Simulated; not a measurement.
Input file for the program: R-B3LYP/def2-TZVPP on C2H2 (SMILES [C]=C).

Input for the program:
```yaml
crystal:
  periodic: [false, false, false]
  atoms:
    - {symbol: C, position_ang: [1.24150425, -0.06747769, -0.03193757]}
    - {symbol: C, position_ang: [-0.04700497, 0.00259315, 0.00120909]}
    - {symbol: H, position_ang: [-0.64807747, -0.90347244, 0.01354716]}
    - {symbol: H, position_ang: [-0.54642180, 0.96835698, 0.01718133]}
basis:
  gaussian:
    orbitals: def2-TZVPP
hamiltonian:
  xc: {name: B3LYP}
scf: {lower_state_search: off}
```

The log:

```
WARN dft: RAYON_NUM_THREADS=1 ignored (pool sized by the plan → 1); use --threads N
Functional definition: B3LYP
these checks for a lower state are left out or cut short: stability, starts, cluster_reference, orbital_swaps, neighbouring_geometries, increment
integrals: 0.01 GiB planned
478 factors; their error is unknown
mean field: 0.18 GiB planned
mean field evaluation 1: about -2098.9193 eV, gradient 4.4e1 eV
mean field evaluation 2: about -2097.5981 eV, gradient 4.7e1 eV
mean field evaluation 4: about -2103.3268 eV, gradient 2.8e0 eV
mean field evaluation 8: about -2103.3506 eV, gradient 2.2e-2 eV
mean field evaluation 16: about -2103.3469 eV, gradient 4.3e-6 eV
mean field -2103.34691414 eV, -77.2965733949 hartree, gradient 4.3e-6 eV, S^2 0.000000; 0 other end points of the search recorded, 0 dependent functions left out
reference -2103.34709796 eV, -77.2965801503 hartree; 7, 7 occupied and 83, 83 virtual orbitals, 478 factors
Total energy: -2103.34709796 eV, -77.2965801503 hartree
Checks for a lower state left out: stability, starts, cluster_reference, orbital_swaps, neighbouring_geometries, increment
```

The run converged.

Cost: roughly 0.4 core-seconds.
